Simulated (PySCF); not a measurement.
FH5O2Si2, SMILES O[Si@@H](F)O[SiH3].

Geometry: B3LYP-D3(BJ)/def2-SVP. The structure was generated by enumeration; whether it is a known compound was not checked. The values are those of a single conformer.

The numbers are results of TDA-PBE/def2-SVPD (PySCF), not measurements.

Vertical excitations. The molecule is in vacuum.

```
state  energy (eV)  λ (nm)      f                                              main pairs
-----  -----------  ------  -----  ------------------------------------------------------
S1            6.81     182  0.006                                          HOMO→LUMO 99 %
S2            6.95     178  0.002                                        HOMO−1→LUMO 99 %
S3            7.39     168  0.010                      HOMO→LUMO+1 74 %, HOMO−2→LUMO 25 %
S4            7.43     167  0.015  HOMO−2→LUMO 64 %, HOMO→LUMO+1 23 %, HOMO−1→LUMO+1 12 %
S5            7.54     164  0.006                                      HOMO−1→LUMO+1 87 %
S6            7.76     160  0.050                                        HOMO→LUMO+2 97 %
S7            7.92     157  0.031                                      HOMO−1→LUMO+2 96 %
S8            8.09     153  0.009                    HOMO−2→LUMO+1 81 %, HOMO−3→LUMO 12 %
S9            8.17     152  0.035                      HOMO−3→LUMO 58 %, HOMO→LUMO+3 28 %
S10           8.21     151  0.015                      HOMO→LUMO+3 62 %, HOMO−3→LUMO 21 %
T1            6.51     190      0                                          HOMO→LUMO 98 %
T2            6.67     186      0                                        HOMO−1→LUMO 97 %
T3            7.19     173      0                      HOMO→LUMO+1 69 %, HOMO−2→LUMO 26 %
T4            7.27     171      0                      HOMO−2→LUMO 61 %, HOMO→LUMO+1 29 %
```
Triplets are in the Tamm–Dancoff approximation.
